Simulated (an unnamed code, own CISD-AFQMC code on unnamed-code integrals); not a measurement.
HAlCl, SMILES `[AlH-][Cl]` (excited triplet) (charge -1, multiplicity 3). This triplet is an excited state, 1.12 eV above the relaxed singlet at the level composite: frozen-core CCSD(T) with HF/aug-cc-pVQZ and the correlation energy extrapolated as X^-3 from aug-cc-pVTZ and aug-cc-pVQZ, plus CCSDT(Q) minus CCSD(T) in aug-cc-pVDZ // B3LYP-D3(BJ)/def2-TZVPD (unnamed code).

Cartesian coordinates (Å):
```xyz
3

Al    -0.2922     0.6681     0.0000
Cl     1.7706    -0.2390     0.0000
H     -1.4784    -0.4290     0.0000
```
Charge -1, spin multiplicity 3.

Frozen-core correlation energies in aug-cc-pVDZ at a geometry from B3LYP-D3(BJ)/def2-TZVPD, on an HF energy of -702.04837 Ha (<S^2> = 2.00). Wave-function levels are from the unnamed code, the walk from an own CISD-AFQMC code on the unnamed code integrals (time step 0.005/Ha, trial state from CCSD amplitudes, largest double 0.03).

```csv
level,correlation energy (mHa)
MP2,-203.1
CCSD,-228.0
CCSD(T),-234.3
CCSDT(Q),-235.6
```

What correlation energy does phaseless AFQMC give, and where does it lie among these levels?

-235.1 ± 0.2 mHa (one standard error). AFQMC minus each level: MP2 -32.0 mHa, CCSD -7.1 mHa, CCSD(T) -0.8 mHa, CCSDT(Q) +0.5 mHa.
